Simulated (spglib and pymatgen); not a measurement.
Simulated powder pattern, Cu Kα, λ = 1.54184 Å (kinematic, ideal powder, no thermal factors, no anomalous dispersion; the 14 strongest lines at most, above 1 %, up to 2θ = 90°):

```json
[
 {"2θ (°)": "24.62", "I/Imax (%)": "52"},
 {"2θ (°)": "32.35", "I/Imax (%)": "7.6"},
 {"2θ (°)": "36.59", "I/Imax (%)": "54"},
 {"2θ (°)": "37.66", "I/Imax (%)": "100"},
 {"2θ (°)": "38.04", "I/Imax (%)": "16"},
 {"2θ (°)": "46.41", "I/Imax (%)": "39"},
 {"2θ (°)": "53.23", "I/Imax (%)": "14"},
 {"2θ (°)": "53.81", "I/Imax (%)": "17"},
 {"2θ (°)": "60.50", "I/Imax (%)": "25"},
 {"2θ (°)": "61.50", "I/Imax (%)": "15"},
 {"2θ (°)": "67.72", "I/Imax (%)": "12"},
 {"2θ (°)": "68.48", "I/Imax (%)": "17"},
 {"2θ (°)": "73.74", "I/Imax (%)": "14"},
 {"2θ (°)": "80.17", "I/Imax (%)": "21"}
]
```

Q: Pick the candidate that matches the pattern.
(A) ErSi2Ni, Cmcm (No. 63), a = 3.9396 Å, b = 16.3848 Å, c = 3.9059 Å, α = β = γ = 90.00°
(B) SrSi3Ni, I4mm (No. 107), a = b = 4.1723 Å, c = 9.7816 Å, α = β = γ = 90.00°
(C) Er(SiNi)2, I4/mmm (No. 139), a = b = 3.9135 Å, c = 9.4621 Å, α = β = γ = 90.00°
(D) ErSiNi, Pnma (No. 62), a = 6.7586 Å, b = 4.1115 Å, c = 7.0864 Å, α = β = γ = 90.00°

A: C, Er(SiNi)2, I4/mmm (No. 139), a = b = 3.9135 Å, c = 9.4621 Å, α = β = γ = 90.00°

Other candidates: ErSiNi, DFT-relaxed, Materials Project mp-1213005; ErSi2Ni, DFT-relaxed, Materials Project mp-12382; SrSi3Ni, DFT-relaxed, Materials Project mp-1069139.

Coordinates from mp-4881 of the Materials Project (computed, not measured). By spglib and pymatgen, symprec 0.01 Å.
